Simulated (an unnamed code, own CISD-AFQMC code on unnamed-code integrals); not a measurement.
H4AlSi, SMILES `[AlH-][SiH3]` (lower singlet) (charge -1, multiplicity 1). This singlet lies 0.61 eV below the relaxed triplet at the level frozen-core CCSD(T)/aug-cc-pVTZ // B3LYP-D3(BJ)/def2-TZVPD (unnamed code).

Z-matrix (Å, degrees):
```
Si
H 1 1.5141
H 1 1.5153 2 100.62
H 1 1.5155 2 100.62 3 104.11
Al 1 2.6110 2 118.82 3 -128.15
H 5 1.6836 1 87.74 2 179.40
```
Charge -1, spin multiplicity 1.

Frozen-core correlation energies in aug-cc-pVDZ at a geometry from B3LYP-D3(BJ)/def2-TZVPD, on an HF energy of -533.14330 Ha (<S^2> = 0.00, restricted and unstable towards unrestricted orbitals). Wave-function levels are from the unnamed code, the walk from an own CISD-AFQMC code on the unnamed code integrals (time step 0.005/Ha, trial state from CCSD amplitudes, largest double 0.06).

```tsv
level	correlation energy (mHa)
MP2	-191.0
CCSD	-239.6
CCSD(T)	-247.1
```

Task: What correlation energy does phaseless AFQMC give, and where does it lie among these levels?

Result: -248.4 ± 0.2 mHa (one standard error). AFQMC minus each level: MP2 -57.4 mHa, CCSD -8.8 mHa, CCSD(T) -1.3 mHa.
